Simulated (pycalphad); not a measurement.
Source of the numbers: pycalphad with the COST 507 light-alloy database (1999); pressure 1 atm. No gas phase is included, though pure Al would boil below 3050 K. These are 1990s assessments: newer ones move some temperatures and phases. Kinetics are ignored, which matters at the lower temperatures.

Problem. How does the equilibrium phase assembly of W-7.88Al (at.%) change on cooling from 3050 K to 550 K?

Solution. 
| T (K) | phases above | phases below |
|---|---|---|
| 2143.5 | BCC_A2 + LIQUID | BCC_A2 |
| 1009.4 | BCC_A2 | AL4W + BCC_A2 |
Changes were sought between steps of 100 K, so a narrower field can be missed. At the top of the range, 3050 K, the alloy is not yet fully liquid: it holds BCC_A2 + LIQUID.

Database names, with the compositions (at.%) that they take in these runs: AL4W: Al 80 W 20. BCC_A2 is bcc.
